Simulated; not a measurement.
composition Si15As, cell Si60As4, first heated far above this temperature, then brought to it [in the run: it was liquid; mean temperature 1884 K (target 1800 K); density 2.56 g/cm³, volume +6 % from the start cell's; mean pressure -0.5 GPa against a target of 0; one k-point, which a denser mesh shifts by 0.0 GPa in pressure and 0.10 eV/Å in forces]. The solute's share, one atom in sixteen, is far above doping levels in devices.

Problem. Sketch as numbers the mass-weighted velocity spectrum (vibrational or phonon density of states, unit area over THz) that PBE run with an electronic-structure code gives.

Solution. 
```csv
f (THz),total,As,Si
0.3,0.20,0.023,0.18
1.3,0.15,0.016,0.13
2.2,0.11,0.008,0.099
3.1,0.085,0.007,0.078
4.0,0.079,0.004,0.075
4.9,0.073,0.004,0.070
5.8,0.069,0.003,0.067
6.7,0.064,0.002,0.062
7.7,0.062,0.001,0.061
8.6,0.055,0.001,0.054
9.5,0.042,0.001,0.042
10.4,0.036,0.000,0.036
11.3,0.025,0.000,0.024
12.2,0.019,0.000,0.018
13.1,0.014,0.000,0.013
14.1,0.010,0.000,0.010
15.0,0.007,0.000,0.007
15.9,0.005,0.000,0.005
16.8,0.004,0.000,0.004
17.7,0.003,0.000,0.003
18.6,0.003,0.000,0.003
19.5,0.002,0.000,0.002
20.4,0.001,0.000,0.001
21.4,0.001,0.000,0.001
22.3,0.001,0.000,0.001
```
Each row is the mean over a bin 0.9 THz wide; the run resolves 0.5 THz.
